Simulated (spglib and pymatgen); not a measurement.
**NiH₂O₂ in C2/m**

Space group C2/m (No. 12); a = 5.4530 Å, b = 3.1734 Å, c = 4.6188 Å, α = 90.00°, β = 93.79°, γ = 90.00°

| atom | site | symmetry | x | y | z |
|---|---|---|---|---|---|
| Ni | 2a | 2/m | 0.0000 | 0.0000 | 0.0000 |
| H | 4i | m | 0.3075 | 0.0000 | 0.5680 |
| O | 4i | m | 0.1807 | 0.5000 | 0.2212 |

Problem. Do the factor-group analysis of the Γ-point phonons.

Solution. Point group 2/m, 5 atoms in the primitive cell, 15 modes. Γ = 4Ag + 2Bg + 3Au + 6Bu. Acoustic: Au + 2Bu. IR active: 2Au + 4Bu. Raman active: 4Ag + 2Bg. Silent: none. (Labels as in phonopy's character tables, standard setting.)

Coordinates from mp-1180084 of the Materials Project (computed, not measured). By spglib and pymatgen, symprec 0.01 Å.
